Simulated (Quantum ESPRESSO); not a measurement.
## Sensitivity of a calculation on Cl (P1, 4 atoms in the cell) to its settings

```xyz
4
Lattice="2.2400 -3.1200 0.0000 2.2400 3.1200 0.0000 0.0000 0.0000 8.2600" Properties=species:S:1:pos:R:3 pbc="T T T"
Cl     4.0029    -0.0162     7.4212
Cl     2.7433    -0.0296     3.2655
Cl     1.6637     0.0164     5.0290
Cl     0.5502     0.0295     0.8042
```

Base run A: Quantum ESPRESSO with PBE, PseudoDojo stringent norm-conserving (PBE) pseudopotentials, self-consistent single point.

Its settings: ecutwfc = 60 Ry; occupations = smearing; smearing = gaussian; degauss = 0.00147 Ry; potentials = {Cl: Cl.upf}; K_POINTS = automatic 6 6 3 0 0 0; conv_thr = 1e-09 Ry; mixing_beta = 0.7.

The starting cell has typed, rounded lattice constants, without a prior relaxation at this level. Its atoms were displaced at random from the sites of space group no. 64. In the base run, forces exceed 1 eV/Å.

ΔF is the free energy per atom less that of run A. A dash stands where there is no value to compare (another energy zero or no entropy term, no result, no spin, no clean gap, or a mesh too coarse for one). Absolute energies have different zeros for different potentials, functionals, Hubbard and dispersion terms and are not compared across them.

Run A gave: pressure (GPa) 1.38; largest force (eV/Å) 1.595; gap on the mesh (eV) 2.292; k-points 56.

Runs:
- B: K_POINTS: automatic 6 6 3 0 0 0 → automatic 6 6 3 1 1 1
- C: nosym: default → true
- D: K_POINTS: automatic 6 6 3 0 0 0 → automatic 4 4 2 0 0 0
- E: lattice scaled by 1.03; ecutwfc: 60 Ry → 36 Ry
- F: vdw_corr: default → grimme-d3; dftd3_version: default → 4; dftd3_threebody: default → false [PBE-D3(BJ)]
- G: input_dft: default → vdw-df2 [vdW-DF2]
- H: conv_thr: 1e-09 Ry → 0.0073 Ry
- I: ecutwfc: 60 Ry → 40 Ry; pseudopotentials: {Cl: Cl.upf} → {Cl: cl_pbe_v1.4.uspp.F.UPF}; ecutrho: default → 200 Ry
- J: startingwfc: default → random
- K: diagonalization: default → paro

Question: What does run E change against A?

Answer: The free energy rises by 62.1 meV/atom, the pressure goes from 1.38 to -2.49 GPa, the largest force goes from 1.595 to 1.399 eV/Å and the gap on the mesh goes from 2.292 to 1.999 eV.

Question: What does run G change against A?

Answer: The pressure goes from 1.38 to 2.58 GPa, the largest force goes from 1.595 to 2.660 eV/Å and the gap on the mesh goes from 2.292 to 2.338 eV.

```tsv
run	ΔF (meV/atom)	pressure (GPa)	largest force (eV/Å)	gap on the mesh (eV)	k-points
A	0.00	1.38	1.595	2.292	56
B	0.01	1.38	1.595	2.294	54
C	0.00	1.38	1.595	2.292	56
D	-0.05	1.38	1.595	2.261	20
E	62.1	-2.49	1.399	1.999	56
F	–	0.34	1.607	2.292	56
G	–	2.58	2.660	2.338	56
H	5.2	2.20	2.105	2.334	56
I	–	1.44	1.628	2.332	56
J	0.00	1.38	1.595	2.292	56
K	0.00	1.38	1.595	2.292	56
```
